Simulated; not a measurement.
CH2ClFOSi, SMILES O=C[Si@H](F)Cl.

Geometry: B3LYP-D3(BJ)/def2-SVP. The structure was generated by enumeration; whether it is a known compound was not checked. The values are those of a single conformer.

Two levels are set side by side: PBE/def2-SVPD and PBE0/def2-SVPD. Energy differences of separate SCF runs at the same geometry; the states with an electron removed or added have multiplicity 2 and 2. Differences are taken from unrounded values.

```
quantity                            PBE
---------------------------------  ----
vertical ionisation energy (eV)    9.78
vertical electron affinity (eV)    0.40
vertical singlet–triplet gap (eV)  2.40
```

### Question
These are the PBE values. What does PBE0 give? (The exact figures need the calculation; the answer reports its results.)

### Answer

```tsv
quantity	PBE0	PBE minus PBE0
vertical ionisation energy (eV)	10.12	-0.34
vertical electron affinity (eV)	0.36	0.04
vertical singlet–triplet gap (eV)	2.41	-0.01
```
